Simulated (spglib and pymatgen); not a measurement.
# HfGa: one structure

```yaml
crystal:
  lattice:
    - [9.14162, 0.00000, 0.00000]
    - [0.00000, 8.48415, 0.00000]
    - [0.00000, 0.00000, 5.62642]
  atoms:
    - { symbol: Hf, position: [0.11173, 0.75000, 0.00000] }
    - { symbol: Hf, position: [0.88827, 0.25000, 0.00000] }
    - { symbol: Hf, position: [0.88827, 0.25000, 0.50000] }
    - { symbol: Hf, position: [0.11173, 0.75000, 0.50000] }
    - { symbol: Hf, position: [0.61687, 0.47392, 0.75000] }
    - { symbol: Hf, position: [0.38313, 0.52608, 0.25000] }
    - { symbol: Hf, position: [0.61687, 0.02608, 0.25000] }
    - { symbol: Hf, position: [0.38313, 0.97392, 0.75000] }
    - { symbol: Hf, position: [0.19394, 0.36564, 0.75000] }
    - { symbol: Hf, position: [0.80606, 0.63436, 0.25000] }
    - { symbol: Hf, position: [0.19394, 0.13436, 0.25000] }
    - { symbol: Hf, position: [0.80606, 0.86564, 0.75000] }
    - { symbol: Ga, position: [0.56499, 0.75000, 0.00000] }
    - { symbol: Ga, position: [0.43501, 0.25000, 0.00000] }
    - { symbol: Ga, position: [0.43501, 0.25000, 0.50000] }
    - { symbol: Ga, position: [0.56499, 0.75000, 0.50000] }
    - { symbol: Ga, position: [0.08686, 0.04964, 0.75000] }
    - { symbol: Ga, position: [0.91314, 0.95036, 0.25000] }
    - { symbol: Ga, position: [0.08686, 0.45036, 0.25000] }
    - { symbol: Ga, position: [0.91314, 0.54964, 0.75000] }
    - { symbol: Ga, position: [0.65034, 0.13437, 0.75000] }
    - { symbol: Ga, position: [0.34966, 0.86563, 0.25000] }
    - { symbol: Ga, position: [0.65034, 0.36563, 0.25000] }
    - { symbol: Ga, position: [0.34966, 0.63437, 0.75000] }
```

Problem. Give it as an XYZ file.

Solution. 
```xyz
24
Lattice="9.1416 0.0000 0.0000 0.0000 8.4841 0.0000 0.0000 0.0000 5.6264" Properties=species:S:1:pos:R:3 pbc="T T T"
Hf     1.0214     6.3631     0.0000
Hf     8.1202     2.1210     0.0000
Hf     8.1202     2.1210     2.8132
Hf     1.0214     6.3631     2.8132
Hf     5.6392     4.0208     4.2198
Hf     3.5024     4.4633     1.4066
Hf     5.6392     0.2213     1.4066
Hf     3.5024     8.2629     4.2198
Hf     1.7729     3.1021     4.2198
Hf     7.3687     5.3820     1.4066
Hf     1.7729     1.1399     1.4066
Hf     7.3687     7.3442     4.2198
Ga     5.1649     6.3631     0.0000
Ga     3.9767     2.1210     0.0000
Ga     3.9767     2.1210     2.8132
Ga     5.1649     6.3631     2.8132
Ga     0.7940     0.4212     4.2198
Ga     8.3476     8.0630     1.4066
Ga     0.7940     3.8209     1.4066
Ga     8.3476     4.6632     4.2198
Ga     5.9452     1.1400     4.2198
Ga     3.1965     7.3441     1.4066
Ga     5.9452     3.1021     1.4066
Ga     3.1965     5.3821     4.2198
```

Structure: Materials Project mp-510188, relaxed with DFT. Analysis: spglib and pymatgen, 0.01 Å.
